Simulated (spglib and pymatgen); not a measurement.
Space group Imm2 (No. 44); a = 4.5789 Å, b = 22.1072 Å, c = 7.8849 Å, α = β = γ = 90.00°

```
atom  site  symmetry       x       y       z
----  ----  --------  ------  ------  ------
Ca      4d       m..  0.0000  0.3351  0.0767
Ca      4d       m..  0.0000  0.1694  0.9968
Ca      2a       mm2  0.0000  0.0000  0.0783
Ca      2b       mm2  0.5000  0.0000  0.4935
Cu      4d       m..  0.5000  0.2306  0.2034
Cu      4d       m..  0.0000  0.4283  0.3725
Cu      4d       m..  0.0000  0.1040  0.3708
Sn      4d       m..  0.0000  0.0677  0.7016
Sn      4d       m..  0.5000  0.0997  0.1997
Sn      4d       m..  0.0000  0.2331  0.3745
```

Q: What layers does a cut along (100) meet, and what is the surface unit cell?

A: Surface mesh 7.885 Å × 22.107 Å, angle 90.0°, area 174.31 Å². The stacking repeats (up to a lateral shift) every 2.289 Å. Layers (atoms within 0.1 Å grouped), per mesh:

```json
[
 {"layer": "1", "height (Å)": "0.00", "atoms": "Ca6 Cu6 Sn6", "gap to next (Å)": "2.29"}
]
```

Structure: Materials Project mp-570879, relaxed with DFT. Worked out with spglib and pymatgen to 0.01 Å.
